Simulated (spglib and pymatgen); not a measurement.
The cell below is in an arbitrary setting: basis, origin, orientation and order of atoms are not standard.

```xyz
4
Lattice="-4.8123 -0.9831 -4.3978 -2.3933 2.6081 0.5738 -0.4833 3.2761 -5.7008" Properties=species:S:1:pos:R:3 pbc="T T T"
Lu    -2.7165     2.6771    -5.0848
Lu    -6.0776     1.8515    -4.1464
Tb    -1.5157     0.7419    -2.4864
Tb    -5.3602     3.1924    -7.2489
```

Task: Find the space group, the conventional cell and the occupied Wyckoff positions.

Result: Hexagonal, point group -6m2, Pearson symbol hP2; the primitive cell holds 2 atoms. Sites, in one of the equivalent choices of origin:

Space group P-6m2 (No. 187); a = b = 3.586 Å, c = 5.532 Å, α = β = 90.00°, γ = 120.00°

```csv
atom,site,symmetry,x,y,z
Tb,1b,-6m2,0.0000,0.0000,0.5000
Lu,1c,-6m2,0.3333,0.6667,0.0000
```

Coordinates from mp-1217467 of the Materials Project (computed, not measured). By spglib and pymatgen, symprec 0.01 Å.
